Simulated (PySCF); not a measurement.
Gas-phase reaction: Ga2H6 + N2H2 ⇌ GaH3.NH3 + GaNH2

Method: PySCF energies plus ideal-gas RRHO corrections (1 bar). † marks an energy on the PBE0/def2-TZVP geometry and frequencies; other levels use their own. MP2 and CCSD(T) freeze the core. 6-31G* has spherical d functions here. All species are closed-shell singlets. Ga: all electrons, no relativistic terms. Adducts (GaH3.NH3) have no counterpoise correction, and HF, PBE, BLYP, B3LYP and PBE0 lack dispersion. Ga2H6, GaH3.NH3, GaNH2: computed as isolated molecules; such fragments, hydroxides, amides, oligomers or adducts are transient or little studied in the gas. MP2 isn't extrapolated to the basis-set limit; its ΔH°(298 K) is -263.7 kJ in def2-SVP and -271.3 kJ in def2-TZVPP. CCSD(T) isn't extrapolated to the basis-set limit; its ΔH°(298 K) is -246.8 kJ in def2-SVP and -251.5 kJ in def2-TZVPP. The harmonic model lacks anharmonicity and excited electronic states, which grow with temperature; levels with a mode under 35 cm⁻¹ are left out. Soft modes under 120 cm⁻¹ make the harmonic entropy rough for GaH3.NH3.

| level | ΔE electronic, kJ | ΔH°(298 K), kJ | ΔS°(298 K), J/K | ΔG°(1600 K), kJ |
|---|---|---|---|---|
| BLYP/def2-TZVP† | -297 | -269 | 20 | -303 |
| CCSD(T)/def2-SVP† | -275 | -247 | 20 | -281 |
| HF/6-31G* | -294 | -263 | 19 | -294 |
| HF/def2-TZVP† | -303 | -275 | 20 | -309 |
| MP2/def2-TZVPP† | -300 | -271 | 20 | -305 |
| PBE0/def2-TZVP | -290 | -261 | 20 | -295 |
| LDA/def2-TZVP† | -286 | -258 | 20 | -292 |
| ωB97X-V/def2-TZVP† | -278 | -250 | 20 | -283 |
ΔH° is lowest at HF/def2-TZVP† and highest at CCSD(T)/def2-SVP†. No reference value is set beside these.
